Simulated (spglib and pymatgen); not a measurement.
## Ce(NiAs)₂: one structure

An unreduced description of a crystal follows.

```yaml
crystal:
  lattice:
    - [3.29062, -6.59450, 6.89556]
    - [-0.65015, -2.78191, 5.03603]
    - [3.54611, -11.97788, 9.01154]
  atoms:
    - { symbol: As, position: [0.57445, 0.78040, 0.25636] }
    - { symbol: As, position: [0.84133, 0.78040, 0.25636] }
    - { symbol: Ce, position: [0.20789, 0.78040, 0.25636] }
    - { symbol: Ni, position: [0.45789, 0.28040, 0.75636] }
    - { symbol: Ni, position: [0.95789, 0.28040, 0.75636] }
```

### Question
Find the space group, the conventional cell and the occupied Wyckoff positions.

### Answer
Tetragonal, point group 4/mmm, Pearson symbol tI10; the primitive cell holds 5 atoms. Sites, in one of the equivalent choices of origin:

Space group I4/mmm (No. 139); a = b = 4.014 Å, c = 10.093 Å, α = β = γ = 90.00°

```tsv
atom	site	symmetry	x	y	z
Ce	2a	4/mmm	0.0000	0.0000	0.0000
Ni	4d	-4m2	0.0000	0.5000	0.2500
As	4e	4mm	0.0000	0.0000	0.3666
```

Structure: Materials Project mp-21006, relaxed with DFT. By spglib and pymatgen, symprec 0.01 Å.
